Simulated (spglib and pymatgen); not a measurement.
**Rb2LiDyCl6: a form to analyse**

Space group Fm-3m (No. 225); a = b = c = 10.471 Å, α = β = γ = 90.00°

| atom | site | symmetry | x | y | z |
|---|---|---|---|---|---|
| Rb | 8c | -43m | 0.2500 | 0.2500 | 0.2500 |
| Li | 4b | m-3m | 0.5000 | 0.5000 | 0.5000 |
| Dy | 4a | m-3m | 0.0000 | 0.0000 | 0.0000 |
| Cl | 24e | 4m.m | 0.0000 | 0.0000 | 0.2516 |

Question: Which lines does a powder of this crystal give with Co Kα radiation (λ = 1.79026 Å)?

Answer: Simulated powder pattern, Co Kα, λ = 1.79026 Å (kinematic, ideal powder, no thermal factors, no anomalous dispersion; the 30 strongest lines at most, above 1 %, up to 2θ = 90°):

```json
[
 {"2θ (°)": "17.03", "I/Imax (%)": "69", "hkl": "(111)"},
 {"2θ (°)": "19.69", "I/Imax (%)": "7.8", "hkl": "(200)"},
 {"2θ (°)": "27.99", "I/Imax (%)": "100", "hkl": "(220)"},
 {"2θ (°)": "32.94", "I/Imax (%)": "47", "hkl": "(311)"},
 {"2θ (°)": "34.45", "I/Imax (%)": "29", "hkl": "(222)"},
 {"2θ (°)": "39.99", "I/Imax (%)": "87", "hkl": "(400)"},
 {"2θ (°)": "43.76", "I/Imax (%)": "23", "hkl": "(331)"},
 {"2θ (°)": "44.95", "I/Imax (%)": "3.4", "hkl": "(420)"},
 {"2θ (°)": "49.52", "I/Imax (%)": "46", "hkl": "(422)"},
 {"2θ (°)": "52.75", "I/Imax (%)": "17", "hkl": "(511)+(333)"},
 {"2θ (°)": "57.84", "I/Imax (%)": "57", "hkl": "(440)"},
 {"2θ (°)": "60.76", "I/Imax (%)": "17", "hkl": "(531)"},
 {"2θ (°)": "61.72", "I/Imax (%)": "1.6", "hkl": "(442)+(600)"},
 {"2θ (°)": "65.46", "I/Imax (%)": "21", "hkl": "(620)"},
 {"2θ (°)": "68.19", "I/Imax (%)": "6.2", "hkl": "(533)"},
 {"2θ (°)": "69.09", "I/Imax (%)": "8.9", "hkl": "(622)"},
 {"2θ (°)": "72.64", "I/Imax (%)": "19", "hkl": "(444)"},
 {"2θ (°)": "75.25", "I/Imax (%)": "9.2", "hkl": "(711)+(551)"},
 {"2θ (°)": "79.54", "I/Imax (%)": "25", "hkl": "(642)"},
 {"2θ (°)": "82.09", "I/Imax (%)": "12", "hkl": "(731)+(553)"},
 {"2θ (°)": "86.30", "I/Imax (%)": "9.5", "hkl": "(800)"},
 {"2θ (°)": "88.81", "I/Imax (%)": "3.6", "hkl": "(733)"}
]
```

Coordinates from mp-1113980 of the Materials Project (computed, not measured). Worked out with spglib and pymatgen to 0.01 Å.
